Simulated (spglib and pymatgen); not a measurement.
Space group P6/mmm (No. 191); a = 5.4327 Å, b = 5.4327 Å, c = 4.2254 Å, α = 90.00°, β = 90.00°, γ = 120.00°

```tsv
atom	site	symmetry	x	y	z
Ce	1a	6/mmm	0.0000	0.0000	0.0000
Al	3g	mmm	0.5000	0.5000	0.5000
Pd	2c	-6m2	0.3333	0.6667	0.0000
```

**Question.** How many optical modes are there at Γ, of which symmetry, and which show in IR and Raman spectra?

**Answer.** Point group 6/mmm, 6 atoms in the primitive cell, 18 modes. Γ = B1g + E2g + 3A2u + B1u + B2u + 4E1u + E2u. Acoustic: A2u + E1u. IR active: 2A2u + 3E1u. Raman active: E2g. Silent: B1g + B1u + B2u + E2u. (Labels as in phonopy's character tables, standard setting.)

Structure: Materials Project mp-4785, relaxed with DFT. (spglib and pymatgen; tolerance 0.01 Å.)
